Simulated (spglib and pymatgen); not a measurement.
Space group Fm-3m (No. 225); a = 8.353 Å, b = 8.353 Å, c = 8.353 Å, α = 90.00°, β = 90.00°, γ = 90.00°

```
atom  site  symmetry       x       y       z
----  ----  --------  ------  ------  ------
Rb      8c      -43m  0.2500  0.2500  0.2500
Si      4a      m-3m  0.0000  0.0000  0.0000
F      24e      4m.m  0.0000  0.0000  0.2038
```

Expand the sites to the full conventional cell.

36 atoms, in fractional coordinates:

```tsv
atom	x	y	z
Rb	0.2500	0.2500	0.2500
Rb	0.2500	0.2500	0.7500
Rb	0.2500	0.7500	0.2500
Rb	0.2500	0.7500	0.7500
Rb	0.7500	0.2500	0.2500
Rb	0.7500	0.2500	0.7500
Rb	0.7500	0.7500	0.2500
Rb	0.7500	0.7500	0.7500
Si	0.0000	0.0000	0.0000
Si	0.0000	0.5000	0.5000
Si	0.5000	0.0000	0.5000
Si	0.5000	0.5000	0.0000
F	0.0000	0.0000	0.2038
F	0.0000	0.0000	0.7962
F	0.0000	0.2038	0.0000
F	0.0000	0.2962	0.5000
F	0.0000	0.5000	0.2962
F	0.0000	0.5000	0.7038
F	0.0000	0.7038	0.5000
F	0.0000	0.7962	0.0000
F	0.2038	0.0000	0.0000
F	0.2038	0.5000	0.5000
F	0.2962	0.0000	0.5000
F	0.2962	0.5000	0.0000
F	0.5000	0.0000	0.2962
F	0.5000	0.0000	0.7038
F	0.5000	0.2038	0.5000
F	0.5000	0.2962	0.0000
F	0.5000	0.5000	0.2038
F	0.5000	0.5000	0.7962
F	0.5000	0.7038	0.0000
F	0.5000	0.7962	0.5000
F	0.7038	0.0000	0.5000
F	0.7038	0.5000	0.0000
F	0.7962	0.0000	0.0000
F	0.7962	0.5000	0.5000
```

Structure: Materials Project mp-10492, relaxed with DFT. Worked out with spglib and pymatgen to 0.01 Å.
